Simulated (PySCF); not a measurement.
Gas-phase reaction: Sn₂O₂ + 2 H₂O = 2 Sn(OH)₂

Energies from PySCF, thermal terms from the rigid-rotor harmonic-oscillator model, ideal gas at 1 bar. † marks an energy on the PBE0/def2-TZVP geometry and frequencies. MP2 freezes the core. All species are closed-shell singlets. B3LYP is the form with VWN-RPA correlation. Sn: scalar-relativistic def2 core potential, no spin-orbit coupling. Sn₂O₂, Sn(OH)₂: computed as isolated molecules; such fragments, hydroxides, amides, oligomers or adducts are transient or little studied in the gas. MP2 isn't extrapolated to the basis-set limit.

B3LYP/def2-TZVP† gives ΔH°(298 K) = -61 kJ.

**Question.** What do ωB97M-V/def2-TZVP†, BLYP/def2-TZVP†, MP2/def2-TZVPP† give?

**Answer.** ωB97M-V/def2-TZVP†: -57 kJ; BLYP/def2-TZVP†: -61 kJ; MP2/def2-TZVPP†: -22 kJ. For scale, ΔH°(298 K) is -61 kJ at this level, -57 kJ at ωB97M-V/def2-TZVP†, and runs from -200 to -21 kJ over the 18 levels computed.
